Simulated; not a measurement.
## Worked sum: energy of one form of LaReN3 over another

This concerns the energy of one form of LaReN3 over another. The value is E(A) − E(B), in meV per atom.

A: LaReN3 (R-3c), 10 atoms in the cell; this is a cell whose start was taken from, or built on, an entry of a structure database, and that this text hasn't matched to a measured one; metallic (partly filled levels) with PBE; spin state with PBE: run without spin.
```yaml
crystal:
  lattice:
    - [2.80205, 1.61776, 4.55318]
    - [-2.80205, 1.61776, 4.55318]
    - [0.00000, -3.23553, 4.55318]
  atoms:
    - { symbol: La, position: [0.25000, 0.25000, 0.25000] }
    - { symbol: La, position: [0.75000, 0.75000, 0.75000] }
    - { symbol: Re, position: [0.00000, 0.00000, 0.00000] }
    - { symbol: Re, position: [0.50000, 0.50000, 0.50000] }
    - { symbol: N, position: [0.21574, 0.75000, 0.28426] }
    - { symbol: N, position: [0.78426, 0.25000, 0.71574] }
    - { symbol: N, position: [0.75000, 0.28426, 0.21574] }
    - { symbol: N, position: [0.25000, 0.71574, 0.78426] }
    - { symbol: N, position: [0.28426, 0.21574, 0.75000] }
    - { symbol: N, position: [0.71574, 0.78426, 0.25000] }
```

B: LaReN3 (cubic perovskite, Pm-3m), 5 atoms in the cell; this is a cell whose start was taken from, or built on, an entry of a structure database, and that this text hasn't matched to a measured one; spin state with PBE: run without spin.
```yaml
crystal:
  lattice:
    - [3.95866, 0.00000, 0.00000]
    - [0.00000, 3.95866, 0.00000]
    - [0.00000, 0.00000, 3.95866]
  atoms:
    - { symbol: La, position: [0.00000, 0.00000, 0.00000] }
    - { symbol: Re, position: [0.50000, 0.50000, 0.50000] }
    - { symbol: N, position: [0.00000, 0.50000, 0.50000] }
    - { symbol: N, position: [0.50000, 0.00000, 0.50000] }
    - { symbol: N, position: [0.50000, 0.50000, 0.00000] }
```

Method: PAW, neutral cells at 0 K with nuclei at rest, on structures from PBE. The program runs with its default PAW set. Other levels take these structures. The lattices are those relaxed with PBE, so at other levels the solids can be strained. A dispersion term (D3(BJ), or D4 for r2SCAN) was computed beside these levels and is taken off wherever the name lacks it. The PAW files were made for PBE and serve at the other functionals too. Space groups of crystals are read within 0.01 Å. Spin-orbit coupling is left out. No Hubbard U is applied.

Total energies of the cells in eV, at zero smearing width. They compare only within one column; the weights balance every element.

```
cell                          atoms  weight        r2SCAN
----------------------------  -----  ------  ------------
A: LaReN3 (R-3c)                 10      +1  -36609.29665
B: LaReN3 (cubic perovskite)      5      −2  -18304.61703
```

r2SCAN: (-36609.29665) − 2 × (-18304.61703) = -0.063 eV; dividing by 10 atoms gives -6 meV/atom.

What follows from the r2SCAN value: Against the thermal energy at 300 K, k_BT = 25.9 meV, the difference of 6.3 meV per atom is 0.24 k_BT. To turn the order at 1000 K, where k_BT = 86.2 meV, the higher one would need 0.073 k_B per atom more entropy.
